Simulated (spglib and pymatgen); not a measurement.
Sr$_{4}$Co(IrO$_{4}$)$_{3}$ structure problem

Sr4Co(IrO4)3: triclinic, a = 5.6018 Å, b = 5.6627 Å, c = 7.9526 Å, α = 90.31°, β = 90.04°, γ = 90.14°.

Give the spacings of the planes (1 -2 3) and (321) and the angle between them.

d(1 -2 3) = 1.834 Å, d(321) = 1.527 Å, angle between normals 87.0°; both lie in the zone [-1 1 1].

Compute d for (203) and (212) and their interplanar angle.

d(203) = 1.925 Å, d(212) = 2.118 Å, angle between normals 24.6°; both lie in the zone [-3 2 2].

Compute d for (-1 1 2) and (3 3 -1) and their interplanar angle.

d(-1 1 2) = 2.811 Å, d(3 3 -1) = 1.309 Å, angle between normals 97.0°; both lie in the zone [-7 5 -6].

Structure: Materials Project mp-1218568, relaxed with DFT. Worked out with spglib and pymatgen to 0.01 Å.
